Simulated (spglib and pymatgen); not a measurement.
**MgH$_{4}$(ClO)$_{2}$: a form to analyse**

Input:

```cif
data_H4Cl2MgO2
_chemical_formula_sum 'Mg1 H4 Cl2 O2'
_space_group_name_H-M_alt 'P 1'
_space_group_IT_number 1
_cell_length_a 5.84717
_cell_length_b 5.84717
_cell_length_c 3.70305
_cell_angle_alpha 100.299
_cell_angle_beta 100.299
_cell_angle_gamma 92.983
loop_
_space_group_symop_operation_xyz
  'x, y, z'
loop_
_atom_site_label
_atom_site_type_symbol
_atom_site_fract_x
_atom_site_fract_y
_atom_site_fract_z
_atom_site_occupancy
Mg1 Mg 0.00000 0.00000 0.00000 1
H1 H 0.59904 0.22006 0.85112 1
H2 H 0.40096 0.77994 0.14888 1
H3 H 0.77994 0.40096 0.14888 1
H4 H 0.22006 0.59904 0.85112 1
Cl1 Cl 0.77324 0.77324 0.38251 1
Cl2 Cl 0.22676 0.22676 0.61749 1
O1 O 0.75890 0.24110 0.00000 1
O2 O 0.24110 0.75890 0.00000 1
```

**Question.** Determine the space group and list the independent atoms.

**Answer.** Monoclinic, point group 2/m, Pearson symbol mS18; the primitive cell holds 9 atoms. Sites, in one of the equivalent choices of origin:

Space group C2/m (No. 12); a = 8.051 Å, b = 8.482 Å, c = 3.703 Å, α = γ = 90.00°, β = 105.05°

```json
[
 {"atom": "Mg", "site": "2a", "symmetry": "2/m", "x": "0.0000", "y": "0.0000", "z": "0.0000"},
 {"atom": "H", "site": "8j", "symmetry": "1", "x": "0.0905", "y": "0.3105", "z": "0.1489"},
 {"atom": "Cl", "site": "4i", "symmetry": "m", "x": "0.2268", "y": "0.0000", "z": "0.6175"},
 {"atom": "O", "site": "4g", "symmetry": "2", "x": "0.0000", "y": "0.2411", "z": "0.0000"}
]
```

Structure: Materials Project mp-24336, relaxed with DFT. By spglib and pymatgen, symprec 0.01 Å.
